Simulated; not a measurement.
# Direct or indirect: Y2CIBr sheet (P3m1)

```
I Y Br C
1.0
     3.82196    0.00000    0.00000
    -1.91098    3.30992    0.00000
     0.00000    0.00000   37.33651
I Y Br C
1 2 1 1
Cartesian
  0.0000 0.0000 8.0147
  1.9110 1.1033 10.1975
  0.0000 0.0000 12.8420
  1.9110 1.1033 14.7532
  0.0000 2.2066 11.5169
```

Method: PBE, independent particles, without spin-orbit coupling, line width 0.1 eV (Gaussian). The band structure gives a fundamental gap of 0.61 eV. The spectrum of vertical transitions near the edge:

```tsv
E (eV)	absorbance (%), E ∥ xy
0.12	0.00
0.24	0.00
0.36	0.00
0.48	0.00
0.60	0.00
0.72	0.02
0.84	0.89
0.96	4.55
1.08	5.90
1.20	5.59
1.32	5.14
1.44	4.77
1.56	4.53
1.68	4.39
1.80	4.34
1.92	4.42
2.04	5.05
2.16	6.42
```

Task: Is the gap direct or indirect, and about where do vertical transitions set in?

Result: Indirect, by the band path, whose least direct gap is 0.92 eV. The curves fit this: they stay near zero above 0.61 eV and rise only from about 0.9 eV, though a forbidden direct transition would look alike. Lines are broadened by 0.1 eV, which spreads the edge, and phonons, which would give weak absorption from the fundamental gap up, are left out.

Cells made by substitution are models, which may or may not match a known phase.

Wall times of the underlying runs (PBE, Y2CIBr, 5 atoms, k-mesh 8×8×1, cutoff 420 eV), all on 4 threads of Intel Xeon Platinum 8488C (Sapphire Rapids), shared host:

| run | dense mesh | wall time |
| --- | --- | --- |
| cell relaxation | – | 18 s |
| SCF and bands | – | 11 s |
| SCF and optical response | 12×12×1 | 68 s |

[Logs are printed without paths, hosts, clocks, repeated set-up lines and the standing remarks that a program may print on its own settings, such as how far it seeks lower states.]
